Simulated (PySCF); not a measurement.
Gas-phase reaction: 2 CHCl + 2 CH3 = Cl2 + C4H8 (cyclic)

Energies from PySCF (xtb for GFN2), thermal terms from the rigid-rotor harmonic-oscillator model, ideal gas at 1 bar. Table values come from the NASA 1993 polynomials. † marks an energy on the PBE0/def2-TZVP geometry and frequencies; other levels use their own. MP2 freezes the core. Open shells (unrestricted): CH3 (multiplicity 2); the rest are closed-shell singlets. GFN2 has no spin-polarisation term. MP2 isn't extrapolated to the basis-set limit. The table's entry may be an old estimate for CHCl, C4H8 (cyclic) (not checked at source).

MP2/def2-TZVPP† gives ΔH°(298 K) = -954.1 kJ.

**Question.** What does GFN2-xTB give, and where does the table lie?

**Answer.** GFN2-xTB: -1151.0 kJ. Table: -882.0 kJ.
